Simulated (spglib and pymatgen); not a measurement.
```cif
data_Br12Rb4Sn4
_chemical_formula_sum 'Rb4 Sn4 Br12'
_space_group_name_H-M_alt 'Pnma'
_space_group_IT_number 62
_space_group_name_Hall '-P 2ac 2n'
_cell_length_a 9.33432
_cell_length_b 4.51433
_cell_length_c 16.63637
_cell_angle_alpha 90.000
_cell_angle_beta 90.000
_cell_angle_gamma 90.000
loop_
_atom_site_label
_atom_site_type_symbol
_atom_site_symmetry_multiplicity
_atom_site_Wyckoff_symbol
_atom_site_fract_x
_atom_site_fract_y
_atom_site_fract_z
_atom_site_occupancy
Rb1 Rb 4 c 0.40408 0.25000 0.16451 1
Sn1 Sn 4 c 0.14710 0.25000 0.93396 1
Br1 Br 4 c 0.17187 0.25000 0.49968 1
Br2 Br 4 c 0.02605 0.25000 0.13562 1
Br3 Br 4 c 0.19646 0.75000 0.29769 1
```

Task: Do the factor-group analysis of the Γ-point phonons.

Result: Point group mmm, 20 atoms in the primitive cell, 60 modes. Γ = 10Ag + 5B1g + 10B2g + 5B3g + 5Au + 10B1u + 5B2u + 10B3u. Acoustic: B1u + B2u + B3u. IR active: 9B1u + 4B2u + 9B3u. Raman active: 10Ag + 5B1g + 10B2g + 5B3g. Silent: 5Au. (Labels as in phonopy's character tables, standard setting.)

Task: State what symmetry allows for the dielectric, piezoelectric and elastic tensors.

Result: 
| Property | Value |
|---|---|
| Point group | mmm |
| Centre of inversion | yes |
| Chiral (Sohncke) group | no |
| Spontaneous polarisation | forbidden |
| Dielectric tensor | 3 independent; non-zero ε11, ε22, ε33 |
| Piezoelectric tensor | all zero |
| Elastic tensor | 9 independent; non-zero C11, C12, C13, C22, C23, C33, C44, C55, C66 |

(Cartesian frame: a along x, b in the xy plane; Voigt indices.)

Structure: Materials Project mp-998778, relaxed with DFT. Worked out with spglib and pymatgen to 0.01 Å.
